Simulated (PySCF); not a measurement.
Gas-phase reaction: 2 GeHF₃ + GeH₂Cl₂ = 2 H₂ + 3 GeF₂ + 2 Cl

Method: PySCF energies (xtb for GFN2) plus ideal-gas RRHO corrections (1 bar). † marks an energy on the PBE0/def2-TZVP geometry and frequencies; other levels use their own. CCSD(T) freezes the core. 6-31G* has spherical d functions here. Open shells (unrestricted): Cl (multiplicity 2); the rest are closed-shell singlets. GFN2 has no spin-polarisation term. Spin-orbit splitting is ignored; it lowers the true energy and changes the entropy of Cl. B3LYP is the form with VWN-RPA correlation. Ge: all electrons, no relativistic terms. GeHF₃: computed as isolated molecules; such fragments, hydroxides, amides, oligomers or adducts are transient or little studied in the gas. CCSD(T) isn't extrapolated to the basis-set limit.

```csv
level,"ΔH°(298 K), kJ"
B3LYP/6-31G*,…
B3LYP/def2-TZVP†,573
CCSD(T)/def2-SVP†,…
CCSD(T)/def2-TZVPP†,704
GFN2-xTB,250
HF/6-31G*,557
PBE0/def2-QZVP†,685
PBE0/def2-SVP†,…
LDA/def2-TZVP†,…
ωB97M-V/def2-TZVP†,655
ωB97X-V/def2-TZVP†,698
```

Problem. Fill in the missing entries.

Solution. 
- B3LYP/6-31G*, ΔH°(298 K), kJ: 559
- CCSD(T)/def2-SVP†, ΔH°(298 K), kJ: 666
- PBE0/def2-SVP†, ΔH°(298 K), kJ: 709
- LDA/def2-TZVP†, ΔH°(298 K), kJ: 806
